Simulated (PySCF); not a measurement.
Gas-phase reaction: 3 C2H4 ⇌ C6H6 + 3 H2

Energies from PySCF (xtb for GFN2), thermal terms from the rigid-rotor harmonic-oscillator model, ideal gas at 1 bar. 'Table' is the NASA 1993 thermochemical table (part measured, part estimated). † marks an energy on the PBE0/def2-TZVP geometry and frequencies; other levels use their own. CCSD(T) freezes the core. 6-31G* has spherical d functions here. All species are closed-shell singlets. B3LYP is the form with VWN-RPA correlation. CCSD(T) isn't extrapolated to the basis-set limit. The harmonic model lacks anharmonicity and excited electronic states, which grow with temperature; levels with a mode under 35 cm⁻¹ are left out.

ΔH° and ΔS° at 298 K: table -75 kJ, 3 J/K; B3LYP/6-31G* -84 kJ, 2 J/K; CCSD(T)/def2-SVP† -68 kJ, 3 J/K; GFN2-xTB -97 kJ, 7 J/K.

### Question
With the heat capacities included, give log10 K at 500, 600, 1000, 1400, 2000 K for each.

### Answer
```csv
T (K),table,B3LYP/6-31G*,CCSD(T)/def2-SVP†,GFN2-xTB
500,8.2,9.1,7.5,10.8
600,7.1,7.8,6.5,9.3
1000,5.1,5.5,4.7,6.5
1400,4.3,4.7,4.1,5.4
2000,3.9,4.1,3.7,4.7
```
Ten kJ in ΔG° is worth 1.04 decades in K at 500 K and 0.26 at 2000 K. Holding ΔH° and ΔS° at their 298 K values would give 2.1 (table), 2.3 (B3LYP/6-31G*), 1.9 (CCSD(T)/def2-SVP†) at 2000 K.
